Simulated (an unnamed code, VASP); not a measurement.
# Cross-check of CaSb2 between VASP and the unnamed code, part 2 of 2

Aim: how closely do two programs agree when they are given the same cell, functional and k mesh?

VASP 6.6.1 and the unnamed code.

So far: Starting point; VASP: relaxation of cell and atoms, r2SCAN.

### Step 3. The unnamed code: relaxation of cell and atoms, r2SCAN

Level of this step: the unnamed code beside VASP: Kohn-Sham DFT, plane waves, r2SCAN (unnamed code).

The unnamed code runs on its default PAW (the set named soft_2) files.

The same cell, functional, mesh and smearing now go to the unnamed code, which takes its cutoff from its data sets.

input.yaml

```yaml
crystal:
  lattice:
    - [4.6967320623, 0.0, 0.0]
    - [0.0, 4.27080391, 0.0]
    - [-2.0292980619, 0.0, 8.7693030101]
  atoms:
    - { symbol: Ca, position: [0.40928765, 0.25, 0.28778246] }
    - { symbol: Ca, position: [0.59071235, 0.75, 0.71221754] }
    - { symbol: Sb, position: [0.80039167, 0.25, 0.01947314] }
    - { symbol: Sb, position: [0.19960833, 0.75, 0.98052686] }
    - { symbol: Sb, position: [0.0499896, 0.25, 0.61697171] }
    - { symbol: Sb, position: [0.9500104, 0.75, 0.38302829] }
hamiltonian:
  xc: r2scan
  pseudopotentials: { kind: paw }
kpoints:
  mp_grid: { grid: [5, 5, 3] }
scf:
  occupations: { method: gaussian, width: 0.05 }
relax:
  f_tol: 0.01
  max_steps: 60
  cell: { stress_tol: 0.05 }
output:
  forces: true
  stress: true
  write_density: true
  write_potential: true
  elf: true
  volumetric_format: npy
```

Command:

```console
> dft run input.yaml --threads 4 --pin off --max-ram 9216MiB --backend cpu --events-out ev --progress --plain --runs-dir out
```

Numbers of over 12 decimals in the logs are rounded to 6 here.

The program printed:

```text
Engine: dft, aarch64-unknown-linux-gnu
Pseudopotentials: kind: paw
Pseudopotential: Ca, paw, valence charge 10, recommended cutoff 500 eV (meta_gga), Ca.paw
Pseudopotential: Sb, paw, valence charge 15, recommended cutoff 500 eV (meta_gga), Sb.paw
Functional definition: r2SCAN
  parameter k0 = 0.174
  parameter k1 = 0.065
  parameter a1 = 4.9479
  exchange = r2scan_x(k0 = k0, k1 = k1, a1 = a1)
  correlation = r2scan_c
Crystal: 6 atoms, lattice volume = 175.902 Å³
Basis set: ecut = 500 eV, 4491 PW (Γ), exchange–correlation on 144×128×288 points (64 copies of the dense FFT grid, shifted against one another)
Bands: 48, of which v1, the nominal top of the filled ones, is band 40 counted from 1 (39 counted from 0)
Symmetry: 4 space group operations
Space group: P21/m (ITA 11), of the structure as read, at distance tolerance 5.6e-5 Å
k-points: 24 of 75
Non-local potential: Ca, projectors of the file, l = 0: 3, l = 1: 2, l = 2: 2
Non-local potential: Sb, projectors of the file, l = 0: 2, l = 1: 2, l = 2: 2, l = 3: 2
PAW form: soft (Blöchl's): semilocal exchange-correlation on the pseudo side does not see the compensation charge
PAW frozen core: Ca, regenerated for the run's functional (the file was generated under x = pbe(κ = 0.804, μ = 0.219515), c = pbe(β = 0.066725))
PAW frozen core: Sb, regenerated for the run's functional (the file was generated under x = pbe(κ = 0.804, μ = 0.219515), c = pbe(β = 0.066725))
PAW one-centre angular grid: Ca, 302 points (default); XC on 160 Gauss nodes
PAW one-centre angular grid: Sb, 590 points (default); XC on 160 Gauss nodes
Initial density: superposition of atomic densities (neutral atoms: chi_scale 0, normalization atom), corrected by the library's trained network
Initial wavefunctions: pseudopotential atomic-orbital guess
Functional: x = r2scan, c = r2scan; τ floored in thin density (d = 2e-4 eV/Å³)
SCF iter   1: F=—  HF=-29644.047548 eV  |F-HF|=—  |Δ(HF+E_count)|=         —  Δρ=5.98e-3  dr2=7.46e-2  dr2_τ=9.25e-3  ethr=1.77e-3  ⟨swp⟩=13.0  Hψ=6022  notcnv=0  defer=7
preconditioner: auto → Resta (q_TF=auto, 2.393 Å⁻¹)  ε∞=4.4  [insulator: Δε(μ)=0.061 eV  Ē_g=7.454 eV  σ=0.050 eV  W_gap=0.56  n_scr=44 (ndim 8)  ℏωp=13.7 eV  f_vac=0.000  D(μ)=1.29/eV (n_scr^D=2)  ε∞_Penn≈4.4]
SCF iter   2: F=—  HF=-29644.170006 eV  |F-HF|=—  |Δ(HF+E_count)|=   1.22e-1  Δρ=3.40e-3  dr2=2.63e-2  dr2_τ=3.24e-4  ethr=9.32e-5  ⟨swp⟩=2.9  Hψ=1961  notcnv=0  defer=64
SCF iter   3: F=—  HF=-29644.168793 eV  |F-HF|=—  |Δ(HF+E_count)|=   1.21e-3  Δρ=5.28e-4  dr2=4.79e-4  dr2_τ=9.77e-5  ethr=3.29e-5  ⟨swp⟩=2.9  Hψ=1695  notcnv=0  defer=64
SCF iter   4: F=—  HF=-29644.169189 eV  |F-HF|=—  |Δ(HF+E_count)|=   3.96e-4  Δρ=1.79e-4  dr2=7.23e-5  dr2_τ=2.66e-6  ethr=5.99e-7  ⟨swp⟩=2.0  Hψ=1521  notcnv=0  defer=64
SCF iter   5: F=—  HF=-29644.169325 eV  |F-HF|=—  |Δ(HF+E_count)|=   1.35e-4  Δρ=5.69e-5  dr2=9.14e-6  dr2_τ=2.17e-7  ethr=9.03e-8  ⟨swp⟩=2.0  Hψ=1628  notcnv=0  defer=64
SCF iter   6: F=—  HF=-29644.169329 eV  |F-HF|=—  |Δ(HF+E_count)|=   4.32e-6  Δρ=1.38e-5  dr2=3.67e-7  dr2_τ=1.92e-8  ethr=1.14e-8  ⟨swp⟩=2.0  Hψ=1516  notcnv=0  defer=64
SCF iter   7: F=-29644.169329 eV  HF=-29644.169329 eV  |F-HF|=4.14e-8  |Δ(HF+E_count)|=   1.85e-7  Δρ=5.78e-6  dr2=8.42e-8  dr2_τ=1.57e-9  ethr=1.25e-10  ⟨swp⟩=9.2  Hψ=7438  notcnv=0
SCF 1 converged in 7 iterations: F = -29644.169329 eV  dr2 = 8.42e-8
  greatest PAW one-centre occupation: 0.994 electrons in one spin orbital (limit 2), on the Ca atom at site 1 (counted from 0), in its partial waves of l = 0
relax step   1: F+E_penalty+E_count = -29644.16932908 eV  Δ(F+E_penalty+E_count) = +0.000e0 eV  max|allowed force component| = 9.162e-2 eV/Å  Δτ_max = 0.0000 Å  P = -0.207 GPa  Ω = 175.902 Å³  (7 SCF iters, dr2 threshold 1.00e-7 eV, accepted)
[... from here on, the SCF cycles and remarks between the steps are left out ...]
relax step   2: F+E_penalty+E_count = -29644.17123345 eV  Δ(F+E_penalty+E_count) = -1.904e-3 eV  max|allowed force component| = 7.138e-2 eV/Å  Δτ_max = 0.0188 Å  P = +0.101 GPa  Ω = 175.455 Å³  energy of the carried Pulay correction = +3.189e-5 eV  (6 SCF iters, dr2 threshold 5.25e-7 eV, accepted)
relax step   3: F+E_penalty+E_count = -29644.17226518 eV  Δ(F+E_penalty+E_count) = -1.032e-3 eV  max|allowed force component| = 1.192e-2 eV/Å  Δτ_max = 0.0063 Å  P = +0.003 GPa  Ω = 175.470 Å³  energy of the carried Pulay correction = +3.085e-5 eV  (5 SCF iters, dr2 threshold 3.18e-7 eV, accepted)
relax step   4: F+E_penalty+E_count = -29644.17279269 eV  Δ(F+E_penalty+E_count) = -5.275e-4 eV  max|allowed force component| = 1.526e-2 eV/Å  Δτ_max = 0.0077 Å  P = -0.016 GPa  Ω = 175.397 Å³  energy of the carried Pulay correction = +3.604e-5 eV  (8 SCF iters, dr2 threshold 1.18e-8 eV, accepted)
relax step   5: F+E_penalty+E_count = -29644.12325204 eV  Δ(F+E_penalty+E_count) = +4.954e-2 eV  max|allowed force component| = 3.162e-1 eV/Å  Δτ_max = 0.1952 Å  P = -0.006 GPa  Ω = 173.278 Å³  energy of the carried Pulay correction = +1.884e-4 eV  (11 SCF iters, dr2 threshold 1.85e-8 eV, rejected (line search))
relax step   6: F+E_penalty+E_count = -29644.17881584 eV  Δ(F+E_penalty+E_count) = -6.023e-3 eV  max|allowed force component| = 5.742e-2 eV/Å  Δτ_max = 0.0477 Å  P = +0.020 GPa  Ω = 175.347 Å³  energy of the carried Pulay correction = +3.962e-5 eV  (10 SCF iters, accepted)
relax step   7: F+E_penalty+E_count = -29644.18410746 eV  Δ(F+E_penalty+E_count) = -5.292e-3 eV  max|allowed force component| = 9.612e-2 eV/Å  Δτ_max = 0.0336 Å  P = -0.066 GPa  Ω = 175.265 Å³  energy of the carried Pulay correction = +4.545e-5 eV  (6 SCF iters, dr2 threshold 2.06e-7 eV, accepted)
relax step   8: F+E_penalty+E_count = -29644.18501999 eV  Δ(F+E_penalty+E_count) = -9.125e-4 eV  max|allowed force component| = 1.410e-1 eV/Å  Δτ_max = 0.0650 Å  P = -0.058 GPa  Ω = 175.142 Å³  energy of the carried Pulay correction = +5.427e-5 eV  (6 SCF iters, dr2 threshold 5.77e-7 eV, accepted)
relax step   9: F+E_penalty+E_count = -29644.18166914 eV  Δ(F+E_penalty+E_count) = +3.351e-3 eV  max|allowed force component| = 1.213e-1 eV/Å  Δτ_max = 0.0538 Å  P = +0.043 GPa  Ω = 175.900 Å³  energy of the carried Pulay correction = +1.417e-7 eV  (6 SCF iters, dr2 threshold 6.00e-7 eV, rejected (line search))
relax step  10: F+E_penalty+E_count = -29644.19138068 eV  Δ(F+E_penalty+E_count) = -6.361e-3 eV  max|allowed force component| = 6.972e-2 eV/Å  Δτ_max = 0.0303 Å  P = -0.136 GPa  Ω = 176.420 Å³  energy of the carried Pulay correction = -3.690e-5 eV  (9 SCF iters, accepted)
relax step  11: F+E_penalty+E_count = -29644.18993490 eV  Δ(F+E_penalty+E_count) = +1.446e-3 eV  max|allowed force component| = 5.596e-2 eV/Å  Δτ_max = 0.0378 Å  P = +0.042 GPa  Ω = 176.563 Å³  energy of the carried Pulay correction = -4.703e-5 eV  (6 SCF iters, dr2 threshold 3.04e-7 eV, rejected (line search))
relax step  12: F+E_penalty+E_count = -29644.19303939 eV  Δ(F+E_penalty+E_count) = -1.659e-3 eV  max|allowed force component| = 1.562e-2 eV/Å  Δτ_max = 0.0123 Å  P = +0.008 GPa  Ω = 176.283 Å³  energy of the carried Pulay correction = -2.713e-5 eV  (9 SCF iters, accepted)
relax step  13: F+E_penalty+E_count = -29644.19313460 eV  Δ(F+E_penalty+E_count) = -9.521e-5 eV  max|allowed force component| = 3.873e-3 eV/Å  Δτ_max = 0.0055 Å  P = +0.002 GPa  Ω = 176.343 Å³  energy of the carried Pulay correction = -3.138e-5 eV  (6 SCF iters, dr2 threshold 1.52e-8 eV, accepted)
relax step  14: F+E_penalty+E_count = -29644.19325654 eV  Δ(F+E_penalty+E_count) = -1.219e-4 eV  max|allowed force component| = 3.881e-3 eV/Å  Δτ_max = 0.0000 Å  P = +0.003 GPa  Ω = 176.343 Å³  stress off target by 1.82e-2 GPa  SCF on the basis re-selected at this cell (its energy is not comparable with the rows above)  (5 SCF iters)
basis re-selected at this cell: Δ(F+E_penalty+E_count) = -1.219e-4 eV, ΔP = +0.001 GPa vs the last step (what re-selecting the basis moved, of the pressure what is left beyond the Pulay correction that the steps carried, after the strain that the cell walked since its last selection, with what the two solves' SCF thresholds leave and, on support functions, any second-order correction that the steps lacked; it is no m [...]
SCF converged after 5 iterations
Free energy (F): -29644.193257 eV
Harris-Foulkes:  -29644.193257 eV  (|F-HF|=0.00e0)
Internal energy: -29644.193118 eV  (E = F + TS)
E sigma→0 (E₀):  -29644.193187 eV
Entropy (-TS):   -0.000139 eV (-0.023 meV/atom)
Fermi energy:    9.681903 eV
--- Per-component energies (eV) ---
  E_band       = -1008.984605
  E_kinetic    = 1382.405427
  E_local      = -7948.980965  (includes V_loc(G=0)·N_el)
  E_nonlocal   = 1579.235230
  E_hartree    = 3440.118711
  E_xc         = -783.570002
  E_vxc        = -799.478871  (∫ρ·V_xc dr)
  E_paw        = -20137.173258  (= ΣΔE_a)
  E_vpaw       = -2153.319380  (= ΣTr[D̂ρ^β])
  E_aug_tail   = -0.000011  (compensation charges beyond the density's cutoff)
  E_vtau       = 50.916498  (kinetic-family band-sum trace: ∫τ·v_τ [+ j·A + Jᵃ·Aᵃ] dr)
  E_ewald      = -7177.811067
  E_core_change = 1.582817  (= ΣΔE_core)
  E_smearing   = -0.000139  (= −TS)
  E_closure    = -0.000000  (closes the sum)
  Σ components = -29644.193257   (vs F -29644.193257, Δ=0.00e0)
--- Forces (eV/Å), atoms counted from 1 ---
  atom   1  Ca    -0.00212124    -0.00000000     0.00120446
  atom   2  Ca     0.00212124     0.00000000    -0.00120446
  atom   3  Sb     0.00311555    -0.00000000    -0.00388080
  atom   4  Sb    -0.00311555     0.00000000     0.00388080
  atom   5  Sb    -0.00103510     0.00000000     0.00099218
  atom   6  Sb     0.00103510    -0.00000000    -0.00099218
  max |Σ_I F_I| component: 0.00e0 eV/Å
--- Stress (GPa, compression-positive) ---
        0.004559      -0.000000       0.012198
       -0.000000      -0.003787      -0.000000
        0.012198      -0.000000       0.007367
  P = ⅓ Tr σ = 0.0027 GPa (0.027 kbar)
--- Band table (eV; the first three rows and the last of 24) ---
  k-point 0: bands = [... 36 lower, 6.9493, 7.1383, 8.7988, 9.5565, 10.0268, 10.6911, 10.7009, 11.5295, ... 4 higher]
  k-point 1: bands = [... 36 lower, 7.0286, 8.0479, 8.8180, 9.1634, 10.2457, 10.8033, 10.9141, 11.3137, ... 4 higher]
  k-point 2: bands = [... 36 lower, 6.9503, 7.3473, 8.1143, 8.9727, 10.5165, 10.9935, 11.0534, 11.6545, ... 4 higher]
  k-point 23: bands = [... 36 lower, 6.1827, 6.9472, 7.4078, 8.0207, 10.6460, 10.9809, 12.1215, 12.5808, ... 4 higher]
--- Relaxed structure (13 steps of the walk, 10 accepted, 1 SCFs on fresh bases) ---
  F+E_penalty+E_count = -29644.19325654 eV   max|allowed force component| = 3.881e-3 eV/Å   (the final SCF, on the basis selected at the relaxed cell)
  cell:  # Å, volume = 176.3427 Å³
    - [4.740669, 4.357297393529633e-17, -0.130823]
    - [3.962151235897033e-17, 4.258860, 4.596051899131623e-18]
    - [-2.292543, -9.389259570565166e-18, 8.797493]
  atoms:
    - { symbol: Ca, position: [0.442654, 0.250000, 0.286450] }
    - { symbol: Ca, position: [0.557346, 0.750000, 0.713550] }
    - { symbol: Sb, position: [0.809548, 0.250000, 0.022548] }
    - { symbol: Sb, position: [0.190452, 0.750000, 0.977452] }
    - { symbol: Sb, position: [0.014385, 0.250000, 0.614655] }
    - { symbol: Sb, position: [0.985615, 0.750000, 0.385345] }
```

Elapsed: 89 s, on 4 threads of Arm Neoverse V2, shared host; peak memory 0.99 GiB.

### Step 4. Differences

Known differences besides the PAW data sets themselves: VASP keeps PBE cores, the unnamed code makes them for the functional; both relaxations stop at a tolerance, which leaves soft axes loose, and VASP keeps its plane-wave basis; the data sets hold 80 valence electrons in the unnamed code (default PAW (the set named soft_2) files) and 40 in VASP; the cutoff is 500 eV in the unnamed code and 400 eV in VASP; the unnamed code adds a Pulay correction to the stress that steers its cell, VASP none. Total energies have different zeros and are not compared.

Compared:

| quantity | unnamed code | VASP | difference |
| --- | --- | --- | --- |
| volume (Å³) | 176.34 | 176.64 | -0.17 % |
| edge a after relaxation, in the typed setting (Å) | 4.742 | 4.743 | -0.02 % |
| edge b after relaxation, in the typed setting (Å) | 4.259 | 4.266 | -0.17 % |
| edge c after relaxation, in the typed setting (Å) | 9.091 | 9.085 | +0.07 % |

The walks stopped with 0.00 GPa left in the unnamed code and 0.01 GPa in VASP; each walk ends within a tolerance, so the volume difference is uncertain by about these residues over the bulk modulus, most in soft cells.

### Step 5. What came out

```
difference in edge b after relaxation, in the typed setting (relaxation of cell and atoms, r2SCAN) : -0.17 %
```

In words: The difference in edge b after relaxation, in the typed setting is -0.17 % (relaxation of cell and atoms, r2SCAN), within the 1.2 % picked in this series as the mark of a large difference, as far as the stopping tolerances let one tell. How closely two codes agree says nothing of how well the functional describes the real material.

[Lines on the potential files, build, host, timing and source positions are cut from VASP's logs without a mark.]

[Logs are printed without paths, hosts, clocks, repeated set-up lines and the standing remarks that a program may print on its own settings, such as how far it seeks lower states.]

[Hosts, paths, dates, database ids (printed as entryN), source tags and the programs' standing remarks are cut or masked in the printed files.]
